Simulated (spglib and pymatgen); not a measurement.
Space group Fm-3m (No. 225); a = b = c = 9.572 Å, α = β = γ = 90.00°

| atom | site | symmetry | x | y | z |
|---|---|---|---|---|---|
| Cs | 8c | -43m | 0.2500 | 0.2500 | 0.2500 |
| Nd | 4b | m-3m | 0.5000 | 0.5000 | 0.5000 |
| Ag | 4a | m-3m | 0.0000 | 0.0000 | 0.0000 |
| F | 24e | 4m.m | 0.0000 | 0.0000 | 0.2613 |

Problem. Generate every atomic position in the conventional cell.

Solution. 40 atoms, in fractional coordinates:

```
atom       x       y       z
----  ------  ------  ------
Cs    0.2500  0.2500  0.2500
Cs    0.2500  0.2500  0.7500
Cs    0.2500  0.7500  0.2500
Cs    0.2500  0.7500  0.7500
Cs    0.7500  0.2500  0.2500
Cs    0.7500  0.2500  0.7500
Cs    0.7500  0.7500  0.2500
Cs    0.7500  0.7500  0.7500
Nd    0.0000  0.0000  0.5000
Nd    0.0000  0.5000  0.0000
Nd    0.5000  0.0000  0.0000
Nd    0.5000  0.5000  0.5000
Ag    0.0000  0.0000  0.0000
Ag    0.0000  0.5000  0.5000
Ag    0.5000  0.0000  0.5000
Ag    0.5000  0.5000  0.0000
F     0.0000  0.0000  0.2613
F     0.0000  0.0000  0.7387
F     0.0000  0.2387  0.5000
F     0.0000  0.2613  0.0000
F     0.0000  0.5000  0.2387
F     0.0000  0.5000  0.7613
F     0.0000  0.7387  0.0000
F     0.0000  0.7613  0.5000
F     0.2387  0.0000  0.5000
F     0.2387  0.5000  0.0000
F     0.2613  0.0000  0.0000
F     0.2613  0.5000  0.5000
F     0.5000  0.0000  0.2387
F     0.5000  0.0000  0.7613
F     0.5000  0.2387  0.0000
F     0.5000  0.2613  0.5000
F     0.5000  0.5000  0.2613
F     0.5000  0.5000  0.7387
F     0.5000  0.7387  0.5000
F     0.5000  0.7613  0.0000
F     0.7387  0.0000  0.0000
F     0.7387  0.5000  0.5000
F     0.7613  0.0000  0.5000
F     0.7613  0.5000  0.0000
```

The structure is the DFT-relaxed one (GGA, GGA+U or r2SCAN) of Materials Project entry mp-1113229. (spglib and pymatgen; tolerance 0.01 Å.)
